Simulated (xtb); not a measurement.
xtb input:

```bash
xtb mol.xyz --gfn 2 --ohess tight --chrg 1 --uhf 0
```
mol.xyz:
```
4

F      1.56907943    -0.04527057     0.01932380
Si     0.01627165     0.03114258    -0.02131953
F     -0.79155966     1.36398510    -0.01722885
F     -0.79802600    -1.31531423    -0.02655531
```

Problem. What final total energy does it print?

Solution. -15.54700 Eh (GFN2-xTB).
